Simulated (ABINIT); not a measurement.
Planning a run of ABINIT 10.8.3 on LiH (Fm-3m). The input:

```
acell 3*1.0 Angstrom
rprim 
  0.000000000000 2.036750000000 2.036750000000
  2.036750000000 -0.000000000000 2.036750000000
  2.036750000000 2.036750000000 -0.000000000000
ntypat 2
znucl 3 1
natom 2
typat 1 2
xred 
  0.000000000000 0.000000000000 0.000000000000
  0.500000000000 0.500000000000 0.500000000000
pp_dirpath "pseudos"
pseudos "Li.upf, H.upf"
ecut 33
ngkpt 6 6 6
nshiftk 1
shiftk 0 0 0
kptopt 1
chksymbreak 0
istwfk *1
occopt 1
irdwfk 1
optdriver 4
nband 29
gwcalctyp 28
ecutsigx 33
symsigma 0
nkptgw 16
kptgw 
  0.0000000000 0.0000000000 0.0000000000
  0.1666666667 0.0000000000 0.0000000000
  0.3333333333 0.0000000000 0.0000000000
  0.5000000000 0.0000000000 0.0000000000
  0.1666666667 0.1666666667 0.0000000000
  0.3333333333 0.1666666667 0.0000000000
  0.5000000000 0.1666666667 0.0000000000
  -0.3333333333 0.1666666667 0.0000000000
  -0.1666666667 0.1666666667 0.0000000000
  0.3333333333 0.3333333333 0.0000000000
  0.5000000000 0.3333333333 0.0000000000
  -0.3333333333 0.3333333333 0.0000000000
  0.5000000000 0.5000000000 0.0000000000
  0.5000000000 0.3333333333 0.1666666667
  -0.3333333333 0.3333333333 0.1666666667
  -0.3333333333 0.5000000000 0.1666666667
bdgw 
  1 28
  1 28
  1 28
  1 28
  1 28
  1 28
  1 28
  1 28
  1 28
  1 28
  1 28
  1 28
  1 28
  1 28
  1 28
  1 28
ecuteps 4
irdscr 1
ppmodel 1
irdqps 1
indata_prefix "in"
outdata_prefix "out"
tmpdata_prefix "tmp"
```

The database entry behind the starting cell differs from later determinations by our own check (the deuteride, about 0.2 % short), so it need not match the best structure at ambient conditions.

```sh
OMP_NUM_THREADS=1 mpirun -n 4 abinit run.abi > log
```

**Question.** How long will it take on 4 MPI ranks of Arm Neoverse V1, shared host, and how much memory?

It took 1.7 min; on shared hardware allow 52 s to 3.5 min. Peak host memory was 1.2 GiB.

[Paths, hosts, dates, memory and timing lines, banners, echoed tables and standing remarks are left out of the program output.]

[Logs are printed without paths, hosts, clocks, repeated set-up lines and the standing remarks that a program may print on its own settings, such as how far it seeks lower states.]

[Runs of the session that timed out or met a known fault of the program may be left out.]

[Hosts, paths, dates, database ids (printed as entryN), source tags and the programs' standing remarks are cut or masked in the printed files.]

[G0W0 gaps are taken among the corrected bands and points alone; a level outside them can change the order at an edge.]

[Where the unnamed code stands beside ABINIT at settings called matched, ABINIT's density can come from a denser mesh and the files from another edition; pairs whose starting gaps differed by over 0.03 eV were left out, so agreement reads better than it is.]
